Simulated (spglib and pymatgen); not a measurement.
VCoAs in Pnma

Space group Pnma (No. 62); a = 5.997 Å, b = 3.729 Å, c = 6.881 Å, α = β = γ = 90.00°

```json
[
 {"atom": "V", "site": "4c", "symmetry": ".m.", "x": "0.0263", "y": "0.7500", "z": "0.3222"},
 {"atom": "Co", "site": "4c", "symmetry": ".m.", "x": "0.3583", "y": "0.2500", "z": "0.4424"},
 {"atom": "As", "site": "4c", "symmetry": ".m.", "x": "0.2408", "y": "0.2500", "z": "0.1244"}
]
```

All As atoms are moved by 0.15 Å along [100], the rest is kept.

Q: What space group results, and how do the sites split?

A: Orthorhombic, point group mm2 (order 4, from 8), Pearson symbol oP12. Sites in one of the equivalent settings:

Space group Pmc2₁ (No. 26); a = 3.7294 Å, b = 6.8811 Å, c = 5.9966 Å, α = β = γ = 90.00°

```csv
atom,site,symmetry,x,y,z
V,2a,m..,0.0000,0.0722,0.9737
V,2b,m..,0.5000,0.4278,0.0263
Co,2a,m..,0.0000,0.3076,0.3583
Co,2b,m..,0.5000,0.1924,0.6417
As,2a,m..,0.0000,0.6256,0.2158
As,2b,m..,0.5000,0.1256,0.2342
```

Coordinates from mp-1207799 of the Materials Project (computed, not measured). Worked out with spglib and pymatgen to 0.01 Å.
